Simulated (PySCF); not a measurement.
Gas-phase reaction: SiHF3 + 2 SiH2 = 2 SiHF + SiH3F

Energies from PySCF (xtb for GFN2), thermal terms from the rigid-rotor harmonic-oscillator model, ideal gas at 1 bar. † marks an energy on the PBE0/def2-TZVP geometry and frequencies; other levels use their own. CCSD(T) freezes the core. 6-31G* has spherical d functions here. All species are closed-shell singlets. B3LYP is the form with VWN-RPA correlation. SiHF: computed as isolated molecules; such fragments, hydroxides, amides, oligomers or adducts are transient or little studied in the gas. CCSD(T) isn't extrapolated to the basis-set limit.

```tsv
level	ΔH°(298 K), kJ
B3LYP/6-31G*	…
B3LYP/def2-TZVP†	…
BLYP/def2-TZVP†	-27
CCSD(T)/def2-TZVPP†	1
GFN2-xTB	-79
PBE0/def2-QZVP†	-12
PBE0/def2-SVP†	…
ωB97M-V/def2-TZVP†	…
```

Task: What belongs in the gaps?

Result: 
- B3LYP/6-31G*, ΔH°(298 K), kJ: -4
- B3LYP/def2-TZVP†, ΔH°(298 K), kJ: -17
- PBE0/def2-SVP†, ΔH°(298 K), kJ: -12
- ωB97M-V/def2-TZVP†, ΔH°(298 K), kJ: -13
